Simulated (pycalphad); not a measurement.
Computed with pycalphad from the COST 507 light-alloy database (1999), at 1 atm. The database dates from 1999; later assessments differ in places, in temperatures and in the compounds included. Phase fractions are per mole of atoms.

Problem. Compare equilibrium and Scheil-Gulliver solidification of Al-70.46Zn (wt.%).

Solution. Both start at the liquidus, 789 K. In full equilibrium the last liquid goes at 701 K (range 88 K), and at 690 K the alloy holds fcc. With no diffusion in the solid (Scheil-Gulliver, steps of 2 K) the liquid lasts to an invariant point at 654 K (range 135 K), where the last 0.29 of it freezes; the solid then holds fcc 0.80, hcp (Zn) 0.20.

| last step ahead of the change, T (K) | liquid left there | liquid composition there (wt.%) | solids forming below it |
|---|---|---|---|
| 789 | 1.00 | 70.5 Zn | fcc |
| 654 | 0.29 | 94.8 Zn | fcc + hcp (Zn) |
Solids once formed stay as they are in this model, so peritectic reactions do not proceed; the changes are located to one step.
